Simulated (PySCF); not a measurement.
Zn(Br)(GeH3) (BrGeH3Zn), SMILES [GeH3][Zn][Br]. Heavy atoms are numbered as in [Zn:1]([Br:2])[GeH3:3]. Hydrogens are named by the atom that carries them.

Coordinates come from a PBE-D3(BJ)/def2-SVP optimisation.

Computed with B3LYP/pcSseg-1 run with PySCF.

GIAO shieldings, no solvent; atoms alike by connectivity are averaged. δ = σ(ref) − σ: ⁷³Ge against GeH4 (σ = 1631.8 ppm); ¹H against TMS (σ = 31.68 ppm), references at their B3LYP-D3(BJ)/def2-TZVP geometries, non-relativistic (without spin–orbit terms, shifts of atoms bonded to Cl or Br come out too high).

```tsv
nucleus	atoms	count	δ (ppm)
⁷³Ge	Ge3 (GeH3)	1	-67.0
¹H	H on Ge3	3	3.83
```
